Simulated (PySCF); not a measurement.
Gas-phase reaction: CH2 + C2H5 = C3H7 (i-propyl)

Computed with PySCF and rigid-rotor harmonic-oscillator thermochemistry at 1 bar. The comparison is the NASA 1993 polynomial table, which mixes measured and estimated data. † marks an energy on the PBE0/def2-TZVP geometry and frequencies; other levels use their own. MP2 freezes the core. 6-31G* has spherical d functions here. Open shells (unrestricted): CH2 (multiplicity 3), C2H5 (multiplicity 2), C3H7 (i-propyl) (multiplicity 2). B3LYP is the form with VWN-RPA correlation. MP2 isn't extrapolated to the basis-set limit. The table's entry may be an old estimate for CH2, C2H5, C3H7 (i-propyl) (not checked at source).

| level | ΔH°(298 K), kJ |
|---|---|
| table | -414.2 |
| B3LYP/6-31G* | ? |
| HF/6-31G* | ? |
| HF/def2-TZVP† | -275.1 |
| MP2/def2-SVP† | -416.0 |
| PBE/def2-TZVP† | -429.2 |
| ωB97M-V/def2-TZVP† | ? |
| ωB97X-V/def2-TZVP† | ? |

**Question.** What belongs in the gaps?

**Answer.** 
- B3LYP/6-31G*, ΔH°(298 K), kJ: -424.2
- HF/6-31G*, ΔH°(298 K), kJ: -282.1
- ωB97M-V/def2-TZVP†, ΔH°(298 K), kJ: -427.8
- ωB97X-V/def2-TZVP†, ΔH°(298 K), kJ: -436.6
